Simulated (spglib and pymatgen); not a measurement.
```
CELL_PARAMETERS angstrom
      4.25231     0.00000     0.00000
      0.00000     4.25231     0.00000
      0.00000     0.00000     4.25231
ATOMIC_POSITIONS crystal
  Cs 0.00000 0.00000 0.00000
  Mg 0.50000 0.50000 0.50000
  F  0.00000 0.50000 0.50000
  F  0.50000 0.00000 0.50000
  F  0.50000 0.50000 0.00000
```

Q: Give the reciprocal lattice vectors (with 2π) and the volume of the Brillouin zone.

A: rows in 1/Å:
```
1.4776  0.0000  0.0000
0.0000  1.4776  0.0000
0.0000  0.0000  1.4776
```

Zone volume 3.226 Å⁻³.

Q: Reduce the Γ-centred 5×5×5 Monkhorst–Pack mesh by symmetry and time reversal: how many points are left?

A: 10 of 125.

Structure: Materials Project mp-8401, relaxed with DFT. (spglib and pymatgen; tolerance 0.01 Å.)
